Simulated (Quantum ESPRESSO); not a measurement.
**Quadrupole interaction in Cs₂TlAsF₆**

```
Cs2TlAsF6
1.0
    0.00000     4.79044     4.79044
    4.79044     0.00000     4.79044
    4.79044     4.79044     0.00000
Cs Tl As F
2 1 1 6
Cartesian
  7.18565   7.18565   7.18565
  2.39522   2.39522   2.39522
  4.79044   4.79044   4.79044
  0.00000   0.00000   0.00000
  2.07943   4.79043   4.79043
  7.50144   4.79044   4.79044
  4.79044   2.07943   4.79044
  4.79044   7.50144   4.79044
  4.79044   4.79044   2.07943
  4.79044   4.79044   7.50144
```
The cell comes from the Materials Project (a computed structure). It is Cs2TlAsF6 in Fm-3m; whether this form has been observed was not checked. Stability against distortions was not tested.

Principal values are ordered |Vxx| ≤ |Vyy| ≤ |Vzz|, η = (Vxx − Vyy)/Vzz, and C_Q = eQVzz/h is given by its size. Cores are frozen. Against all-electron runs on small test molecules, this scheme's |Vzz| missed by −6 to +4 % (−29 % in KF) on F.

Quadrupole moments taken as inputs (sizes, barn, from the tables of PySCF and pymatgen): ¹³³Cs 0.00343, ⁷⁵As 0.314.

Problem. What do the calculations give at each independent site (field gradients by the PAW reconstruction of the field gradient on a scalar-relativistic PBE ground state (a modified build of Quantum ESPRESSO, JTH datasets), 22.5 Ha, k-mesh 4×4×4 through Γ)?

Solution. 
| site | site symmetry | Vzz (a.u.) | η_Q | ∣C_Q∣ (MHz) |
|---|---|---|---|---|
| Cs (atoms 1, 2) | -43m | 0 | – | 0 (¹³³Cs) |
| Tl (atom 3) | m-3m | 0 | – | – |
| As (atom 4) | m-3m | 0 | – | 0 (⁷⁵As) |
| F (atoms 5, 6, 7, 8, 9, 10) | 4mm | 0.871 | 0.00 | – |
